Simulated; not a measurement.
Input for the program: U-B3LYP-D3(BJ)/def2-TZVP on C8H8 (SMILES C=c1ccc(=C)cc1), 2S+1 = 3, a spin state set in the input, which need not be the lowest.

Input for the program:
```yaml
crystal:
  periodic: [false, false, false]
  atoms:
    - {symbol: C, position_ang: [-2.78739455, -0.10868029, 0.45830993]}
    - {symbol: C, position_ang: [-1.40110731, -0.05444913, 0.23023715]}
    - {symbol: C, position_ang: [-0.52448727, -0.99179739, 0.82075842]}
    - {symbol: C, position_ang: [0.83283676, -0.93895843, 0.59764687]}
    - {symbol: C, position_ang: [1.40104577, 0.05462166, -0.23035943]}
    - {symbol: C, position_ang: [2.78747759, 0.10854136, -0.45821569]}
    - {symbol: C, position_ang: [0.52452302, 0.99190965, -0.82084847]}
    - {symbol: C, position_ang: [-0.83288079, 0.93908302, -0.59773544]}
    - {symbol: H, position_ang: [-3.21376518, -0.86630353, 1.08874938]}
    - {symbol: H, position_ang: [-3.44949706, 0.60630162, 0.00699256]}
    - {symbol: H, position_ang: [-0.93791347, -1.76032084, 1.45769350]}
    - {symbol: H, position_ang: [1.48502973, -1.66603386, 1.05944634]}
    - {symbol: H, position_ang: [3.21413778, 0.86603865, -1.08859851]}
    - {symbol: H, position_ang: [3.44918641, -0.60665170, -0.00668552]}
    - {symbol: H, position_ang: [0.93781373, 1.76049362, -1.45781118]}
    - {symbol: H, position_ang: [-1.48500515, 1.66620562, -1.05957991]}
basis:
  gaussian:
    orbitals: def2-TZVP
hamiltonian:
  xc: b3lyp
  dispersion: d3bj
magnetization: {spin_polarized: true, initial_magnetization: 2}
relax: {f_tol: 0.003, max_steps: 120}
```

Output:

```
WARN dft: RAYON_NUM_THREADS=6 ignored (pool sized by the plan → 6); use --threads N
Functional definition: B3LYP
integrals: 0.29 GiB planned
1792 factors; their error is unknown
mean field: 3.28 GiB planned
mean field evaluation 1: about -8413.3707 eV, gradient 5.2e1 eV
mean field evaluation 2: about -8407.9123 eV, gradient 6.0e1 eV
mean field evaluation 4: about -8426.8137 eV, gradient 4.2e0 eV
mean field evaluation 8: about -8426.8997 eV, gradient 2.0e-1 eV
mean field evaluation 16: about -8426.8729 eV, gradient 5.8e-4 eV
mean field -8426.87286749 eV, -309.6818659408 hartree, gradient 7.3e-5 eV, S^2 2.008299; 0 other end points of the search recorded, 0 dependent functions left out
the calculation of the forces begins
reference -8426.87317412 eV, -309.6818772091 hartree; 29, 27 occupied and 267, 269 virtual orbitals, 1792 factors
relax step   1: F+E_penalty+E_count = -8427.63326420 eV  Δ(F+E_penalty+E_count) = +0.000e0 eV  max|allowed force component| = 9.532e-1 eV/Å  Δτ_max = 0.0000 Å  (40 SCF iters, accepted)
these checks for a lower state are left out or cut short: starts, cluster_reference, orbital_swaps, neighbouring_geometries, increment
integrals: 0.29 GiB planned
1792 factors; their error is unknown
mean field: 3.27 GiB planned
mean field -8426.90342693 eV, -309.6829889795 hartree, gradient 1.7e-5 eV, S^2 2.008372; 0 other end points of the search recorded, 0 dependent functions left out
the calculation of the forces begins
reference -8426.90373426 eV, -309.6830002737 hartree; 29, 27 occupied and 267, 269 virtual orbitals, 1792 factors
relax step   2: F+E_penalty+E_count = -8427.66129200 eV  Δ(F+E_penalty+E_count) = -2.803e-2 eV  max|allowed force component| = 4.631e-1 eV/Å  Δτ_max = 0.0238 Å  (42 SCF iters, accepted)
these checks for a lower state are left out or cut short: starts, cluster_reference, orbital_swaps, neighbouring_geometries, increment
integrals: 0.29 GiB planned
1792 factors; their error is unknown
mean field: 3.27 GiB planned
mean field evaluation 32: about -8426.9080 eV, gradient 5.5e-1 eV
mean field -8426.90887545 eV, -309.6831892086 hartree, gradient 1.6e-5 eV, S^2 2.008372; 0 other end points of the search recorded, 0 dependent functions left out
the calculation of the forces begins
reference -8426.90918320 eV, -309.6832005186 hartree; 29, 27 occupied and 267, 269 virtual orbitals, 1792 factors
relax step   3: F+E_penalty+E_count = -8427.66610242 eV  Δ(F+E_penalty+E_count) = -4.810e-3 eV  max|allowed force component| = 1.159e-1 eV/Å  Δτ_max = 0.0070 Å  (42 SCF iters, accepted)
these checks for a lower state are left out or cut short: starts, cluster_reference, orbital_swaps, neighbouring_geometries, increment
integrals: 0.29 GiB planned
1792 factors; their error is unknown
mean field: 3.27 GiB planned
mean field -8426.90946522 eV, -309.6832108823 hartree, gradient 1.3e-5 eV, S^2 2.008386; 0 other end points of the search recorded, 0 dependent functions left out
the calculation of the forces begins
reference -8426.90977295 eV, -309.6832221912 hartree; 29, 27 occupied and 267, 269 virtual orbitals, 1792 factors
relax step   4: F+E_penalty+E_count = -8427.66642034 eV  Δ(F+E_penalty+E_count) = -3.179e-4 eV  max|allowed force component| = 3.613e-3 eV/Å  Δτ_max = 0.0025 Å  (41 SCF iters, accepted)
these checks for a lower state are left out or cut short: starts, cluster_reference, orbital_swaps, neighbouring_geometries, increment
integrals: 0.29 GiB planned
1792 factors; their error is unknown
mean field: 3.27 GiB planned
mean field -8426.90948021 eV, -309.6832114333 hartree, gradient 2.1e-5 eV, S^2 2.008386; 0 other end points of the search recorded, 0 dependent functions left out
the calculation of the forces begins
reference -8426.90978795 eV, -309.6832227425 hartree; 29, 27 occupied and 267, 269 virtual orbitals, 1792 factors
relax step   5: F+E_penalty+E_count = -8427.66642176 eV  Δ(F+E_penalty+E_count) = -1.417e-6 eV  max|allowed force component| = 4.573e-4 eV/Å  Δτ_max = 0.0002 Å  (40 SCF iters, accepted)
integrals: 0.29 GiB planned
1792 factors; their error is unknown
mean field: 3.27 GiB planned
mean field evaluation 64: about -8426.8487 eV, gradient 4.2e0 eV
mean field -8426.90948021 eV, -309.6832114333 hartree, gradient 2.0e-5 eV, S^2 2.008386; 1 other end points of the search recorded, 0 dependent functions left out
the calculation of the forces begins
reference -8426.90978795 eV, -309.6832227425 hartree; 29, 27 occupied and 267, 269 virtual orbitals, 1792 factors
Total energy: -8427.66672950 eV, -309.7110398314 hartree
Atom 0 at    -2.815905    -0.109700     0.462928 Å, force    -0.000357    -0.000021     0.000064 eV/Å
Atom 1 at    -1.403331    -0.054667     0.230702 Å, force    -0.000445    -0.000020     0.000075 eV/Å
Atom 2 at    -0.528647    -0.988308     0.818681 Å, force     0.000303     0.000321    -0.000283 eV/Å
Atom 3 at     0.835878    -0.935151     0.594357 Å, force    -0.000396     0.000306    -0.000178 eV/Å
Atom 4 at     1.403331     0.054671    -0.230705 Å, force     0.000458     0.000006    -0.000067 eV/Å
Atom 5 at     2.815905     0.109698    -0.462927 Å, force     0.000345     0.000011    -0.000055 eV/Å
Atom 6 at     0.528647     0.988311    -0.818684 Å, force    -0.000324    -0.000315     0.000282 eV/Å
Atom 7 at    -0.835880     0.935154    -0.594360 Å, force     0.000417    -0.000296     0.000168 eV/Å
Atom 8 at    -3.243657    -0.872382     1.097379 Å, force     0.000196    -0.000044     0.000007 eV/Å
Atom 9 at    -3.480516     0.610419     0.008064 Å, force     0.000199     0.000067    -0.000078 eV/Å
Atom 10 at    -0.937159    -1.761106     1.458185 Å, force     0.000042    -0.000313     0.000231 eV/Å
Atom 11 at     1.484687    -1.666759     1.060041 Å, force     0.000058    -0.000312     0.000228 eV/Å
Atom 12 at     3.243668     0.872376    -1.097375 Å, force    -0.000211     0.000049    -0.000008 eV/Å
Atom 13 at     3.480508    -0.610426    -0.008058 Å, force    -0.000185    -0.000062     0.000072 eV/Å
Atom 14 at     0.937161     1.761108    -1.458188 Å, force    -0.000055     0.000311    -0.000228 eV/Å
Atom 15 at    -1.484690     1.666761    -1.060043 Å, force    -0.000045     0.000313    -0.000230 eV/Å
Dipole moment:     0.000000    -0.000001     0.000001 e Å
```

The run converged.

Cost: around 3 core-minutes (rough).
